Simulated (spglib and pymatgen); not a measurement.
## CeYNi₄ in F-43m

Space group F-43m (No. 216); a = b = c = 7.1812 Å, α = β = γ = 90.00°

```json
[
 {"atom": "Ce", "site": "4d", "symmetry": "-43m", "x": "0.7500", "y": "0.7500", "z": "0.7500"},
 {"atom": "Y", "site": "4a", "symmetry": "-43m", "x": "0.0000", "y": "0.0000", "z": "0.0000"},
 {"atom": "Ni", "site": "16e", "symmetry": ".3m", "x": "0.3750", "y": "0.3750", "z": "0.3750"}
]
```

Problem. Decompose the zone-centre vibrations into irreducible representations and say which are IR or Raman active.

Solution. Point group -43m, 6 atoms in the primitive cell, 18 modes. Γ = A1 + E + T1 + 4T2. Acoustic: T2. IR active: 3T2. Raman active: A1 + E + 3T2. Silent: T1. (Labels as in phonopy's character tables, standard setting.)

Coordinates from mp-1226560 of the Materials Project (computed, not measured). Worked out with spglib and pymatgen to 0.01 Å.
